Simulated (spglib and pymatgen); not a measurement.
Simulated powder pattern, Co Kα, λ = 1.79026 Å (kinematic, ideal powder, no thermal factors, no anomalous dispersion; the 14 strongest lines at most, above 1 %, up to 2θ = 90°):

```csv
2θ (°),I/Imax (%)
21.38,39
21.65,100
30.61,80
37.96,15
43.98,41
44.12,13
49.15,21
49.53,23
59.13,22
59.58,13
63.73,12
64.05,21
76.64,14
89.17,9.9
```

Question: To which candidate does the pattern belong?
(A) LiH2IO, Pmma (No. 51), a = 6.4345 Å, b = 4.3971 Å, c = 5.6203 Å, α = β = γ = 90.00°
(B) LiLa2HO3, Immm (No. 71), a = 3.5817 Å, b = 3.7984 Å, c = 12.9306 Å, α = β = γ = 90.00°
(C) Na2H6PtO6, P-3 (No. 147), a = b = 5.9177 Å, c = 4.6162 Å, α = β = 90.00°, γ = 120.00°
(D) Li2H6PtO6, P-3 (No. 147), a = b = 5.5047 Å, c = 4.8248 Å, α = β = 90.00°, γ = 120.00°

Answer: D, Li2H6PtO6, P-3 (No. 147), a = b = 5.5047 Å, c = 4.8248 Å, α = β = 90.00°, γ = 120.00°

Other candidates: Na2H6PtO6, DFT-relaxed, Materials Project mp-632760; LiH2IO, DFT-relaxed, Materials Project mp-1180504; LiLa2HO3, DFT-relaxed, Materials Project mp-24148.

Coordinates from mp-1104879 of the Materials Project (computed, not measured). Analysis: spglib and pymatgen, 0.01 Å.
